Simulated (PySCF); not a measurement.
Gas-phase reaction: AlH + 3 F → AlF₃ + H

Computed with PySCF (xtb for GFN2) and rigid-rotor harmonic-oscillator thermochemistry at 1 bar. Table values come from the NASA 1993 polynomials. After a fit of one offset per element over all species, the range-separated, M06-2X, PBE0/def2-QZVP and CCSD(T)/def2-TZVPP enthalpies, where run, lie to one side of the table for AlH (-36 kJ/mol): a fault of the table's entry, another state or a shared error of the levels is possible; this was not checked at source. † marks an energy on the PBE0/def2-TZVP geometry and frequencies; other levels use their own. Open shells (unrestricted): F (multiplicity 2, electronic degeneracy 6), H (multiplicity 2); the rest are closed-shell singlets. GFN2 has no spin-polarisation term. Spin-orbit splitting is ignored; it lowers the true energy and changes the entropy of F. The harmonic model lacks anharmonicity and excited electronic states, which grow with temperature; levels with a mode under 35 cm⁻¹ are left out. The table's entry may be an old estimate for AlH, AlF₃ (not checked at source).

```csv
level,"ΔH°(298 K), kJ",minus table,"ΔG°(2500 K), kJ"
table,-1488.9,-,-798.3
BLYP/def2-TZVP†,-1447.3,41.6,-756.3
GFN2-xTB,-1440.2,48.7,-762.8
M06-2X/def2-TZVP†,-1460.2,28.7,-769.1
PBE/def2-SVP,-1476.8,12.1,-788.8
PBE0/def2-TZVP,-1426.4,62.5,-735.4
```
